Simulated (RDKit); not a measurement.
Job for RDKit: UFF on CH2O2 (SMILES O=CO).

```python
from rdkit import Chem
from rdkit.Chem import AllChem, rdDetermineBonds

blocks = [
'''5

O    -0.19918489   -0.73926375    3.53122570
C     0.00232117    0.38698076    3.88914991
O     0.12675360    0.77612800    5.16751812
H     0.11157689    1.24715942    3.21839596
H     0.02443199   -0.01067434    5.72887118
''',
]
mol = None
for b in blocks:
    f = Chem.MolFromXYZBlock(b)
    rdDetermineBonds.DetermineBonds(f, charge=0)
    mol = f if mol is None else Chem.CombineMols(mol, f)
Chem.SanitizeMol(mol)
print(Chem.MolToSmiles(Chem.RemoveHs(mol)))
ff = AllChem.UFFGetMoleculeForceField(mol, vdwThresh=100.0, ignoreInterfragInteractions=False)
e = ff.CalcEnergy()
print(f'UFF energy {e:.6f} kcal/mol')
```

It printed:

```
O=CO
UFF energy 13.259664 kcal/mol
```

The run finished.

Cost: very roughly 0.010 core-seconds.
